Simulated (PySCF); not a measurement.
Gas-phase reaction: 3 SnO + 3 Cl₂ = 3 SnCl₂ + O₃

Computed with PySCF and rigid-rotor harmonic-oscillator thermochemistry at 1 bar. † marks an energy on the PBE0/def2-TZVP geometry and frequencies; other levels use their own. MP2 and CCSD(T) freeze the core. All species are closed-shell singlets. Sn: scalar-relativistic def2 core potential, no spin-orbit coupling. MP2 isn't extrapolated to the basis-set limit; its ΔH°(298 K) is -575.7 kJ in def2-SVP and -509.7 kJ in def2-TZVPP. CCSD(T) isn't extrapolated to the basis-set limit; its ΔH°(298 K) is -591.6 kJ in def2-SVP and -525.6 kJ in def2-TZVPP. The harmonic model lacks anharmonicity and excited electronic states, which grow with temperature; levels with a mode under 35 cm⁻¹ are left out. Strong static correlation: O₃. Soft modes under 120 cm⁻¹ make the harmonic entropy rough for SnCl₂. Warning, large T1 diagnostic: O₃, SnO (CCSD(T)/def2-SVP†).

```tsv
level	ΔE electronic, kJ	ΔH°(298 K), kJ	ΔS°(298 K), J/K	ΔG°(600 K), kJ
CCSD(T)/def2-SVP†	-598	-592	-209	-467
MP2/def2-TZVPP†	-516	-510	-209	-385
PBE/def2-SVP	-700	-693	-209	-568
PBE/def2-TZVP†	-582	-575	-209	-451
PBE0/def2-QZVP†	-610	-604	-209	-479
PBE0/def2-SVP†	-756	-749	-209	-625
LDA/def2-TZVP†	-633	-627	-209	-502
ωB97M-V/def2-TZVP†	-597	-591	-209	-466
ωB97X-V/def2-TZVP†	-617	-610	-209	-486
```
ΔH° is lowest at PBE0/def2-SVP† and highest at MP2/def2-TZVPP†. No reference value is set beside these.
